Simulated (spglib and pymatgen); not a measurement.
**TbB4Ru in Pbam**

Space group Pbam (No. 55); a = 5.9588 Å, b = 11.5254 Å, c = 3.5619 Å, α = β = γ = 90.00°

```csv
atom,site,symmetry,x,y,z
Tb,4h,..m,0.1285,0.1500,0.5000
B,4g,..m,0.4759,0.1911,0.0000
B,4g,..m,0.2879,0.3149,0.0000
B,4g,..m,0.3630,0.4696,0.0000
B,4g,..m,0.3884,0.0464,0.0000
Ru,4h,..m,0.1398,0.4076,0.5000
```

Task: List all atoms of the conventional cell.

Result: 24 atoms, in fractional coordinates:

| atom | x | y | z |
|---|---|---|---|
| Tb | 0.1285 | 0.1500 | 0.5000 |
| Tb | 0.3715 | 0.6500 | 0.5000 |
| Tb | 0.6285 | 0.3500 | 0.5000 |
| Tb | 0.8715 | 0.8500 | 0.5000 |
| B | 0.0241 | 0.6911 | 0.0000 |
| B | 0.4759 | 0.1911 | 0.0000 |
| B | 0.5241 | 0.8089 | 0.0000 |
| B | 0.9759 | 0.3089 | 0.0000 |
| B | 0.2121 | 0.8149 | 0.0000 |
| B | 0.2879 | 0.3149 | 0.0000 |
| B | 0.7121 | 0.6851 | 0.0000 |
| B | 0.7879 | 0.1851 | 0.0000 |
| B | 0.1370 | 0.9696 | 0.0000 |
| B | 0.3630 | 0.4696 | 0.0000 |
| B | 0.6370 | 0.5304 | 0.0000 |
| B | 0.8630 | 0.0304 | 0.0000 |
| B | 0.1116 | 0.5464 | 0.0000 |
| B | 0.3884 | 0.0464 | 0.0000 |
| B | 0.6116 | 0.9536 | 0.0000 |
| B | 0.8884 | 0.4536 | 0.0000 |
| Ru | 0.1398 | 0.4076 | 0.5000 |
| Ru | 0.3602 | 0.9076 | 0.5000 |
| Ru | 0.6398 | 0.0924 | 0.5000 |
| Ru | 0.8602 | 0.5924 | 0.5000 |

Structure: Materials Project mp-867230, relaxed with DFT. Worked out with spglib and pymatgen to 0.01 Å.
